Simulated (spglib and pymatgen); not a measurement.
## CsMgPH12O10 structure problem

Space group F-43m (No. 216); a = b = c = 10.1355 Å, α = β = γ = 90.00°

```
atom  site  symmetry       x       y       z
----  ----  --------  ------  ------  ------
Cs      4c      -43m  0.2500  0.2500  0.2500
Mg      4a      -43m  0.0000  0.0000  0.0000
H      48h       ..m  0.0582  0.0582  0.7391
P       4d      -43m  0.7500  0.7500  0.7500
O      24f      2.mm  0.0000  0.0000  0.2055
O      16e       .3m  0.6609  0.6609  0.6609
```

**Question.** Which lines does a powder of this crystal give with neutron radiation (λ = 1.5401 Å)?

**Answer.** Simulated powder pattern, neutron, λ = 1.5401 Å (kinematic, ideal powder, no thermal factors, coherent scattering alone; the 30 strongest lines at most, above 1 %, up to 2θ = 90°):

```csv
2θ (°),d (Å),I/Imax (%),hkl
15.12,5.852,41,(111)
17.48,5.068,7.6,(200)
24.82,3.583,59,(220)
29.19,3.056,12,(311)
30.52,2.926,14,(222)
35.38,2.534,3.3,(400)
38.68,2.325,42,(331)
43.70,2.069,18,(422)
46.50,1.951,100,(511)+(333)
50.91,1.792,44,(440)
53.42,1.713,46,(531)
54.24,1.689,73,(600)+(442)
57.44,1.603,11,(620)
59.76,1.546,8.2,(533)
60.53,1.528,25,(622)
63.52,1.463,7.0,(444)
65.72,1.419,32,(551)+(711)
66.44,1.406,2.8,(640)
69.30,1.354,37,(642)
71.41,1.320,15,(553)+(731)
74.86,1.267,12,(800)
76.91,1.238,54,(733)
77.59,1.229,19,(820)+(644)
80.28,1.194,64,(822)+(660)
82.29,1.170,59,(555)+(751)
82.96,1.163,21,(662)
85.62,1.133,43,(840)
87.60,1.113,27,(911)+(753)
88.27,1.106,10,(842)
```

The structure is the DFT-relaxed one (GGA, GGA+U or r2SCAN) of Materials Project entry mp-761178. Analysis: spglib and pymatgen, 0.01 Å.
